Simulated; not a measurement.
# Pairs of forms

Each row is the first form less the second, per atom. Values in meV/atom.

Plane-wave PAW calculations with the program, its default PAW set, cutoff 420 eV, 500 eV for r2SCAN. The structures are at rest with PBE; other levels are single points on them. Neutral cells; Fermi-Dirac smearing of at most 0.05 eV in the solids, energies taken to zero width. The lattices are those relaxed with PBE, so at other levels the solids can be strained, which adds to the spread. Larger cells are relaxed from a start prepared with the learned potential CHGNet, on a coarser mesh till forces fall under 0.03 eV/Å, which some starts already meet. A dispersion term (D3(BJ), or D4 for r2SCAN) was computed beside these levels and is taken off wherever the name lacks it. The PAW files were made for PBE and serve at the other functionals too. Space groups of crystals are read within 0.01 Å. No zero-point or thermal terms. Cells are local rest points, mostly with their start's symmetry. Spin-orbit coupling is left out. No Hubbard U is applied. Runs with 4f elements can settle in higher electronic states, so these values are less sure. No search over spin orders was made beyond those shown. SrFeO3 (distorted cubic perovskite) less SrFeO3 (cubic perovskite); antiparallel moments; parallel moments: The state moves with the level: B has a net moment of 3.9 μB with r2SCAN and 3.5 μB with PBE. For some rows: where moments are parallel, another order may lie lower. For some rows: the spin orders are those of the cells' starts and needn't be alike or lowest, so part of the difference is magnetic. For some rows: no phonons were computed, so the higher form may be unstable once its symmetry is let go. † marks rows with a model cell or a structure that isn't matched here to a measured phase.

| system | r2SCAN | PBEsol | LDA |
|---|---|---|---|
| EuTiO3 (I4/mcm) less EuTiO3 (cubic perovskite); parallel moments † | -13 | -22 | [?] |
| SrFeO3 (distorted cubic perovskite) less SrFeO3 (cubic perovskite); antiparallel moments; parallel moments | 13 | 21 | 25 |
| CeTaN3 (P4mm) less CeTaN3 (Pnma); no moments † | 87 | 108 | 120 |
| LaNbN3 (cubic perovskite) less LaNbN3 (R3c); no spin † | 34 | 43 | 47 |
| BaTiO3 (R3m) less BaTiO3 (cubic perovskite); no spin | -8 | -1 | 6 |

Some entries are withheld; supply them.


- EuTiO3 (I4/mcm) less EuTiO3 (cubic perovskite); parallel moments †, LDA: -26
